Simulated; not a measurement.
# Optical spectrum of SiC (P6_3mc) with electron-hole interaction

Aim: the lowest excitons of SiC (P6_3mc), their binding, and the absorption edge.

Calculated with an electronic-structure code; G0W0 and the Bethe-Salpeter equation on PBE, plane waves, PAW.

## (1) The structure

Symmetry: P6_3mc, No. 186, hexagonal system. Conventional cell: a = 3.076 Å, b = 3.076 Å, c = 10.071 Å, α = 90.00°, β = 90.00°, γ = 120.00°. Si has 4 C at 1.88 to 1.89 Å nearest. Nearest to Si lie 4 C at 1.88 to 1.89 Å. Nearest to C lie 4 Si at 1.88 to 1.89 Å. C has 4 Si at 1.88 to 1.89 Å nearest. Farther neighbours are not listed.

Coordinates:

```cif
data_structure
_symmetry_space_group_name_H-M 'P 1'
_symmetry_Int_Tables_number 1
_cell_length_a 3.0757
_cell_length_b 3.0757
_cell_length_c 10.0706
_cell_angle_alpha 90.000
_cell_angle_beta 90.000
_cell_angle_gamma 120.000
_cell_volume 82.50
loop_
_atom_site_label
_atom_site_type_symbol
_atom_site_fract_x
_atom_site_fract_y
_atom_site_fract_z
_atom_site_occupancy
Si1 Si 0.66667 0.33333 0.93784 1
Si2 Si 0.33333 0.66667 0.43784 1
Si3 Si 0.00000 0.00000 0.68789 1
Si4 Si 0.00000 0.00000 0.18789 1
C5 C 0.66667 0.33333 0.74980 1
C6 C 0.33333 0.66667 0.24980 1
C7 C 0.00000 0.00000 0.50046 1
C8 C 0.00000 0.00000 0.00046 1
```

The cell and positions are those that the Materials Project relaxed with its own functionals (PBE, PBE+U or r2SCAN), kept fixed.

## (2) G0W0 for the gap opening

Now the one-shot GW correction: screening in the RPA, then the self-energy of the levels asked for. This step takes PAW set soft_1 files.

This step: G0W0 on PBE, plane waves, PAW; PAW set soft_1.

input.yaml

```yaml
crystal:
  lattice:
    - [3.0756941497, 0.0, 0.0]
    - [-1.5378470748, 2.6636292679, 0.0]
    - [0.0, 0.0, 10.07064648]
  atoms:
    - { symbol: Si, position: [0.66666667, 0.33333333, 0.93784198] }
    - { symbol: Si, position: [0.33333333, 0.66666667, 0.43784198] }
    - { symbol: Si, position: [0.0, 0.0, 0.68789438] }
    - { symbol: Si, position: [0.0, 0.0, 0.18789438] }
    - { symbol: C, position: [0.66666667, 0.33333333, 0.74980259] }
    - { symbol: C, position: [0.33333333, 0.66666667, 0.24980259] }
    - { symbol: C, position: [0.0, 0.0, 0.50046005] }
    - { symbol: C, position: [0.0, 0.0, 0.00046005] }
kpoints:
  mp_grid: { grid: [6, 6, 2] }
hamiltonian:
  xc: pbe
  pseudopotentials: { kind: paw, paw: { folder: soft_1 } }
scf:
  occupations: { method: fixed }
gw:
  n_empty_bands: 344
  ecut_chi: 150.0
  qp_bands: [v2, c2]
  qp_kpoints: band_edges
  screening: { model: contour_deformation }
```

On the command line:

```console
$ dft run input.yaml --threads 3 --pin off --max-ram 92160MiB --backend cuda --events-out ev --progress --plain --runs-dir out --devices 1 --max-vram 13GiB
```

Numbers of over 12 decimals in the logs are rounded to 6 here.

The log of the run:

```text
GPUs: using 1 of 1 available (devices: 1).
Engine: dft, x86_64-unknown-linux-gnu
Pseudopotentials: kind: paw
Pseudopotential: Si, paw, valence charge 4, recommended cutoff 420 eV (normal), soft_1/Si.paw
Pseudopotential: C, paw, valence charge 4, recommended cutoff 420 eV (normal), soft_1/C.paw
Functional definition: PBE
  parameter kappa = 0.804
  parameter beta = 0.066725
  exchange = pbe_x(kappa = kappa, mu = beta*pi^2/3)
  correlation = pbe_c(beta = beta)
device memory: the entry about to start is reckoned to put 0.8 GiB on a device that reports 28.8 GiB free (of which the cap on the GPU budget leaves the run 13.0 GiB)
GPU FFT provider: cuFFT
GPU libraries: cuBLAS 13.8.2, cuFFT 12.4.0, cuSOLVER 12.3.4
Crystal: 8 atoms, lattice volume = 82.504 Å³
Basis set: ecut = 420 eV, 1605 PW (Γ)
Bands: 24, of which v1, the nominal top of the filled ones, is band 16 counted from 1 (15 counted from 0)
Symmetry: 12 space group operations
Space group: P63mc (ITA 186), of the structure as read, at distance tolerance 4.4e-5 Å
k-points: 14 of 72
Non-local potential: Si, projectors of the file, l = 0: 2, l = 1: 2, l = 2: 1
Non-local potential: C, projectors of the file, l = 0: 2, l = 1: 2, l = 2: 1
PAW form: soft (Blöchl's): semilocal exchange-correlation on the pseudo side does not see the compensation charge
PAW one-centre angular grid: Si, 110 points (default); XC on 64 Gauss nodes
PAW one-centre angular grid: C, 110 points (default); XC on 64 Gauss nodes
Initial density: superposition of atomic densities (chi_scale 0.1, normalization cell, long waves kept (reshape's long-wave potential 0.00 eV rms))
[...]
gw.qp_kpoints: band_edges: 10 of 14 stored k-points solved, in 1 pass; an edge of the gap read off the rows below is read off those points alone
    valence top: of the k-points left out ik 8 came nearest to being solved in a further pass, in band 16 (counted from 1, as in the quasiparticle table): it holds the edge there only if its correction is more favourable than any solved in that band by at least 0.935 eV; those differ by 0.176 eV
    conduction bottom: of the k-points left out ik 10 came nearest to being solved in a further pass, in band 17 (counted from 1, as in the quasiparticle table): it holds the edge there only if its correction is more favourable than any solved in that band by at least 1.086 eV; those differ by 0.255 eV
    ik  band        ε_KS         Σx   Σc(E_QP)       V_xc       Z   E_QP_lin       E_QP  E_QP is
     0    15      9.5935   -18.3635     1.9846   -15.7782  0.7891     8.9902     8.9928  root
     0    16      9.5935   -18.3635     1.9846   -15.7782  0.7891     8.9902     8.9928  root
     0    17     14.6991    -9.1535    -4.8535   -14.5031  0.8020    15.1971    15.1952  root
     0    18     15.2764    -8.9721    -4.9805   -14.4715  0.7993    15.7977    15.7953  root
     1    15      9.3867   -18.4021     2.0445   -15.7391  0.7884     8.7655     8.7683  root
     1    16      9.3867   -18.4021     2.0445   -15.7391  0.7884     8.7655     8.7683  root
     1    17     14.9071    -9.0954    -4.8950   -14.4949  0.8012    15.4136    15.4116  root
     1    18     14.9071    -9.0954    -4.8950   -14.4949  0.8012    15.4136    15.4116  root
[...]
13    15      7.1374   -18.3166     2.6254   -14.9150  0.7771     6.3547     6.3611  root
    13    16      7.1374   -18.3166     2.6254   -14.9150  0.7771     6.3547     6.3611  root
    13    17     12.8336    -6.8526    -4.3290   -11.4701  0.8158    13.1226    13.1220  root
    13    18     12.8336    -6.8526    -4.3290   -11.4701  0.8158    13.1226    13.1220  root
[key lines of the parts left out:]
SCF converged after 9 iterations
Free energy (F): -3548.617060 eV
Fermi energy:    9.593460 eV
```

It took 18 s on 1 × NVIDIA H100 80GB HBM3 (shared by 6 runs) with 3 threads of AMD EPYC 7R13 (Zen 3), shared host; peak memory 1.4 GiB; 19 s of CPU time.

This step gave:

- bands summed: 360
- RPA ε∞ on this mesh (eigenvalues): 6.937, 7.018, 7.018
- plane waves in the screening matrix: 339
- q-points in the mesh: 72
- G0W0 gap on the mesh: 3.074 eV
- k of the valence top: 0, 0, 0
- k of the conduction bottom: 0, -0.5, 0
- starting gap on the mesh: 2.224 eV
- Z at the valence top: 0.7891
- Z at the conduction bottom: 0.8150
- least direct G0W0 gap on the computed points: 4.291 eV

The gap on the mesh goes from 2.22 eV to 3.07 eV, a correction of +0.85 eV. Between the two edge states, bare exchange in place of the xc potential would open the gap by 6.95 eV, and correlation takes back 6.10 eV.

The least gap on the mesh changes by +0.850 eV and the levels at the start's least direct gap part by 0.941 eV; the latter is taken as a rigid shift (scissors) of the empty bands in the next step.

## (3) The Bethe-Salpeter equation

Light makes an electron and a hole together. The Bethe-Salpeter equation adds their screened attraction and their exchange, in a window of bands around the gap. The screening is rebuilt for this mesh, statically, with 134 empty bands and 150 eV, which need not match the G0W0 run that gave the shift.

This step: Bethe-Salpeter equation with static RPA screening on PBE, plane waves, PAW; PAW set soft_1.

Changes to input.yaml since step 2:

```diff
@@ -22,6 +22,14 @@
 gw:
-  n_empty_bands: 344
-  ecut_chi: 150.0
-  qp_bands: [v2, c2]
-  qp_kpoints: band_edges
-  screening: { model: contour_deformation }
+  n_empty_bands: 134
+  ecut_chi: 150
+  qp_bands: [v1, c1]
+  qp_kpoints: []
+  bse:
+    transition_bands: [v11, c6]
+    qp_source: scissors
+    spin: both
+    broadening: 0.15
+    e_max: 10
+    de: 0.1
+    n_excitons: 12
+    scissors: 0.941
```

The log of the run:

```text
GPUs: using 1 of 1 available (devices: 1).
[...]
GPU FFT provider: cuFFT
GPU libraries: cuBLAS 13.8.2, cuFFT 12.4.0, cuSOLVER 12.3.4
Crystal: 8 atoms, lattice volume = 82.504 Å³
Basis set: ecut = 420 eV, 1605 PW (Γ)
Bands: 24, of which v1, the nominal top of the filled ones, is band 16 counted from 1 (15 counted from 0)
Symmetry: 12 space group operations
[...]
k-points: 14 of 72
[...]
GPU buffer pool allocated for 41472 grid points (all kernels)
[...]
SCF iter   1: F=—  HF=-3554.662115 eV  |F-HF|=—  |Δ(HF+E_count)|=         —  Δρ=1.39e-1  dr2=1.95e1  ethr=3.10e-3  ⟨swp⟩=4.9  Hψ=1530  notcnv=0  defer=80
[...]
SCF iter   9: F=-3548.617060 eV  HF=-3548.617060 eV  |F-HF|=2.62e-9  |Δ(HF+E_count)|=   3.98e-8  Δρ=1.97e-6  dr2=2.16e-9  ethr=3.13e-10  ⟨swp⟩=2.8  Hψ=687  notcnv=0
SCF 1 converged in 9 iterations: F = -3548.617060 eV  dr2 = 2.16e-9
[...]
NSCF: frozen V_eff on 14 k-points, pencils in batches of 32, up to order 96
[...]
NSCF: frozen V_eff on 14 k-points
G₀W₀ screening: q 1/14
[... further progress lines ...]
BSE kernel: spin channel 1/2
BSE solve: spin channel 1/2
BSE kernel: spin channel 2/2
BSE solve: spin channel 2/2
SCF converged after 9 iterations
Free energy (F): -3548.617060 eV
[...]
Internal energy: -3548.617060 eV  (E = F + TS)
E sigma→0 (E₀):  -3548.617060 eV
Fermi energy:    9.593460 eV
[...]
--- Band table (eV; the first three rows and the last of 14) ---
  k-point 0: bands = [... 12 lower, 9.0087, 9.5407, 9.5935, 9.5935, 14.6991, 15.2764, 15.8870, 15.9215, ... 4 higher]
  k-point 1: bands = [... 12 lower, 9.3867, 9.3867, 9.3867, 9.3867, 14.9071, 14.9071, 16.3621, 16.3621, ... 4 higher]
  k-point 2: bands = [... 12 lower, 8.3660, 8.4274, 9.2070, 9.3465, 14.3734, 15.0593, 15.3366, 16.4055, ... 4 higher]
  k-point 13: bands = [... 12 lower, 6.8350, 6.8350, 7.1374, 7.1374, 12.8336, 12.8336, 16.2797, 16.2797, ... 4 higher]
--- G₀W₀: static screening alone, 72 q-points, 134 empty bands' worth ---
[...]
bands read: the sum over 150 bands ends inside a degenerate multiplet in 1 slot, whose members it reads at an even weight; the widest, k=0: bands 150 to 151 (counted from 1) at 1/2 each
  no quasiparticle row is asked (gw.qp_kpoints: []): no self-energy is formed
--- BSE, the full Hamiltonian: transition bands 6..22 (1-based), QP source scissors Δ = 0.9410 eV, η = 0.1500 eV ---
  direct gap over the transition bands E_g = 4.2905 eV
  independent-particle ε₂ (isotropic): the first peak in photon energy that reaches 0.5 of the largest value on the photon grid stands at 6.8000 eV
  singlet: D = 4992 transitions (at most N_k N_v N_c = 72·12·8), matrices of 33.45 MB by symmetry, their asymmetry as assembled 1.06e-13
    solver: dense (4992 poles)
    ε₂ (isotropic): the first peak in photon energy that reaches 0.5 of the largest value on the photon grid stands at 6.1000 eV
    lowest excitons Ω (binding E_g − Ω): Ω1 = 4.0025 eV (0.2880 eV) Ω2 = 4.0056 eV (0.2849 eV) Ω3 = 4.0056 eV (0.2849 eV)
  triplet (exchange-off; dark — its exciton energies are the physical product): D = 4992 transitions (at most N_k N_v N_c = 72·12·8), matrices of 33.45 MB by symmetry, their asymmetry as assembled 1.06e-13
    solver: dense (4992 poles)
[...]
```

Elapsed: 16 s, on 1 × NVIDIA H100 80GB HBM3 (shared by 6 runs) with 3 threads; peak memory 1.4 GiB.

bse_excitons_triplet.tsv:

```text
# bse excitons: channel = triplet (dark — its exciton energies are the physical product), n_excitons = 12 (ranked ascending in energy_ev)
# transition_bands = [6, 22] (1-based inclusive; [v11, c6]), kernel dimension D = 4992 (at most N_k N_v N_c = 72 x 12 x 8), memory of the matrices that symmetry leaves = 33453360 bytes
# qp_source = scissors, shift_ev = 0.941000
# broadening_ev = 0.150000
# hamiltonian = full (excitation and de-excitation coupled)
# exchange_cutoff = none
# solver = dense
# direct_gap_ev = 4.290546
# matrix_asymmetry = 1.062409e-13
# rank	energy_ev	weight_ang2	binding_ev
1	3.997720	0.000000e0	0.292826
2	3.997720	0.000000e0	0.292826
3	4.000510	0.000000e0	0.290036
4	4.115940	6.225653e-2	0.174607
5	4.115940	6.225653e-2	0.174607
6	4.117870	0.000000e0	0.172676
7	4.453236	2.889705e-1	-0.162690
8	4.453236	2.889705e-1	-0.162690
9	4.461769	0.000000e0	-0.171223
10	4.494640	0.000000e0	-0.204094
11	4.496198	2.388342e-3	-0.205652
12	4.496198	2.388342e-3	-0.205652
```

This step gave:

| Property | Result |
| --- | --- |
| RPA ε∞ on this mesh (eigenvalues) | 6.930, 7.010, 7.010 |
| lowest singlet exciton | 4.003 eV |
| binding of the lowest state below the direct gap | 0.2880 eV |
| first strong exciton (over a fiftieth of the strongest listed) | 4.125 eV |
| direct gap of the transition levels | 4.291 eV |
| transitions in the window | 4992 |
| lowest triplet exciton | 3.998 eV |
| triplet binding | 0.2928 eV |

The binding is 0.89 times the screened Coulomb term of one mesh cell (0.32 eV), so it is not shown settled.

The lowest singlet stands at 4.003 eV, 0.288 eV under the least direct gap on its mesh.

Singlet. Exciton lines, with heights relative to the strongest:

| position (eV) | lines merged | label | weight, relative |
| --- | --- | --- | --- |
| 4.003 | 1 | binding 0.288 eV | 0.0 |
| 4.006 | 2 | binding 0.285 eV | 0.0 |
| 4.124 | 1 | binding 0.167 eV | 0.0 |
| 4.125 | 2 | binding 0.166 eV | 24 |
| 4.467 | 2 | 0.177 eV above the gap | 100 |
| 4.480 | 1 | 0.189 eV above the gap | 0.0 |
| 4.502 | 1 | 0.211 eV above the gap | 0.0 |
| 4.505 | 2 | 0.214 eV above the gap | 0.8 |

Labels count from the least direct gap. A state built on deeper or higher bands can be bound though it lies near or above that gap.

The ε₂ has structure finer than the step of the table below, so its rows give means over 0.5 eV, whole bins alone (the curve runs from 0 to 10 eV). Peaks (eV: height): BSE xx=yy 6.20: 27.5; BSE zz 6.10: 21.9, 6.60: 15.4, 7.90: 13.1; no interaction, no local fields xx=yy 6.80: 19.8, 7.60: 24.2; no interaction, no local fields zz 6.40: 13.1, 7.00: 13.3, 8.20: 14.9, 9.10: 17.8.

Lorentzian half-width 0.15 eV; transition window only. Limits: finite bands, cutoff and mesh; exciton not shown settled in the k mesh. The ε₂ by photon energy; means over each step:

| photon energy (eV) | BSE xx=yy | BSE zz | no interaction, no local fields xx=yy | no interaction, no local fields zz |
| --- | --- | --- | --- | --- |
| 0.5 | 0.0173 | 0.0177 | 0.0124 | 0.0126 |
| 1.0 | 0.0360 | 0.0369 | 0.0255 | 0.0260 |
| 1.5 | 0.0577 | 0.0594 | 0.0403 | 0.0413 |
| 2.0 | 0.0847 | 0.0879 | 0.0580 | 0.0597 |
| 2.5 | 0.121 | 0.127 | 0.0804 | 0.0836 |
| 3.0 | 0.175 | 0.187 | 0.111 | 0.117 |
| 3.5 | 0.267 | 0.296 | 0.156 | 0.170 |
| 4.0 | 0.504 | 0.575 | 0.241 | 0.270 |
| 4.5 | 1.15 | 2.14 | 0.509 | 0.647 |
| 5.0 | 3.00 | 5.27 | 0.939 | 1.91 |
| 5.5 | 6.02 | 7.13 | 2.33 | 3.66 |
| 6.0 | 19.9 | 17.6 | 4.15 | 5.99 |
| 6.5 | 20.3 | 13.8 | 12.2 | 11.6 |
| 7.0 | 16.4 | 11.6 | 16.2 | 11.8 |
| 7.5 | 10.8 | 11.1 | 19.0 | 9.60 |
| 8.0 | 7.77 | 11.4 | 13.3 | 12.0 |
| 8.5 | 6.29 | 10.5 | 11.9 | 13.0 |
| 9.0 | 3.23 | 5.97 | 8.32 | 15.5 |
| 9.5 | 2.64 | 2.77 | 4.84 | 9.61 |

(Continued in part 2 of 2.)

[Paths, hosts, dates, memory and timing lines, banners, echoed tables and standing remarks are left out of the program output.]

[Logs are printed without paths, hosts, clocks, repeated set-up lines and the standing remarks that a program may print on its own settings, such as how far it seeks lower states.]

[Runs of the session that timed out or met a known fault of the program may be left out.]

[Cells called generated may have been cut or substituted from an entry of the Crystallography Open Database or the Materials Project.]

[Hosts, paths, dates, database ids (printed as entryN), source tags and the programs' standing remarks are cut or masked in the printed files.]
